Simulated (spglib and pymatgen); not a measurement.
Simulated powder pattern, Cu Kα, λ = 1.54184 Å (kinematic, ideal powder, no thermal factors, no anomalous dispersion; the 14 strongest lines at most, above 1 %, up to 2θ = 90°):

```csv
2θ (°),I/Imax (%)
17.43,44
17.90,25
19.80,100
23.00,29
24.99,54
25.30,40
25.84,64
27.02,35
28.76,23
29.48,43
32.84,32
35.58,45
37.73,31
52.16,17
```

Problem. To which candidate does the pattern belong?
(A) NaH2(SO2)2, C2 (No. 5), a = 15.0866 Å, b = 6.4886 Å, c = 5.4721 Å, α = γ = 90.00°, β = 105.50°
(B) CsHS2O7, P-1 (No. 2), a = 5.5248 Å, b = 8.2110 Å, c = 8.8984 Å, α = 94.37°, β = 101.95°, γ = 105.79°
(C) CuH6SO7, Cc (No. 9), a = 5.5523 Å, b = 13.7942 Å, c = 7.2283 Å, α = γ = 90.00°, β = 99.61°
(D) Mn2H2SO6, C2/c (No. 15), a = 11.0366 Å, b = 7.2813 Å, c = 5.8026 Å, α = γ = 90.00°, β = 114.15°

Solution. C, CuH6SO7, Cc (No. 9), a = 5.5523 Å, b = 13.7942 Å, c = 7.2283 Å, α = γ = 90.00°, β = 99.61°

Other candidates: CsHS2O7, DFT-relaxed, Materials Project mp-1190463; NaH2(SO2)2, DFT-relaxed, Materials Project mp-1190311; Mn2H2SO6, DFT-relaxed, Materials Project mp-24250.

Structure: Materials Project mp-707170, relaxed with DFT. By spglib and pymatgen, symprec 0.01 Å.
